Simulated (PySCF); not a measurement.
Gas-phase reaction: BHCl2 + BF2 + Cl = 2 BClF + HCl

Method: PySCF energies plus ideal-gas RRHO corrections (1 bar). † marks an energy on the PBE0/def2-TZVP geometry and frequencies; other levels use their own. CCSD(T) freezes the core. 6-31G* has spherical d functions here. Open shells (unrestricted): BF2 (multiplicity 2), Cl (multiplicity 2), BClF (multiplicity 2); the rest are closed-shell singlets. Spin-orbit splitting is ignored; it lowers the true energy and changes the entropy of Cl. CCSD(T) isn't extrapolated to the basis-set limit.

ωB97X-V/def2-TZVP† gives ΔH°(298 K) = 16 kJ.

Task: What do CCSD(T)/def2-SVP†, PBE0/def2-TZVP, HF/6-31G* give?

Result: CCSD(T)/def2-SVP†: 33 kJ; PBE0/def2-TZVP: 3 kJ; HF/6-31G*: 72 kJ. For scale, ΔH°(298 K) is 16 kJ at this level, 17 kJ at ωB97M-V/def2-TZVP†, and runs from -23 to 72 kJ over the 20 levels computed.
